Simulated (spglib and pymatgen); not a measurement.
Space group Fm-3c (No. 226); a = b = c = 12.1093 Å, α = β = γ = 90.00°

```tsv
atom	site	symmetry	x	y	z
Sr	8a	432	0.2500	0.2500	0.2500
Zn	96i	m..	0.0000	0.1200	0.1791
Zn	8b	m-3.	0.0000	0.0000	0.0000
```

Task: Decompose the zone-centre vibrations into irreducible representations and say which are IR or Raman active.

Result: Point group m-3m, 28 atoms in the primitive cell, 84 modes. Γ = 2A1g + 2A2g + 4Eg + 5T1g + 4T2g + A1u + A2u + 2Eu + 7T1u + 6T2u. Acoustic: T1u. IR active: 6T1u. Raman active: 2A1g + 4Eg + 4T2g. Silent: 2A2g + 5T1g + A1u + A2u + 2Eu + 6T2u. (Labels as in phonopy's character tables, standard setting.)

Task: Which tensor components does the point group allow?

Result: 
| Item | Value |
|---|---|
| Point group | m-3m |
| Centre of inversion | yes |
| Chiral (Sohncke) group | no |
| Spontaneous polarisation | forbidden |
| Dielectric tensor | 1 independent; non-zero ε11, ε22, ε33 |
| Piezoelectric tensor | all zero |
| Elastic tensor | 3 independent; non-zero C11, C12, C13, C22, C23, C33, C44, C55, C66 |

(Cartesian frame: a along x, b in the xy plane; Voigt indices.)

Structure: Materials Project mp-672707, relaxed with DFT. Analysis: spglib and pymatgen, 0.01 Å.
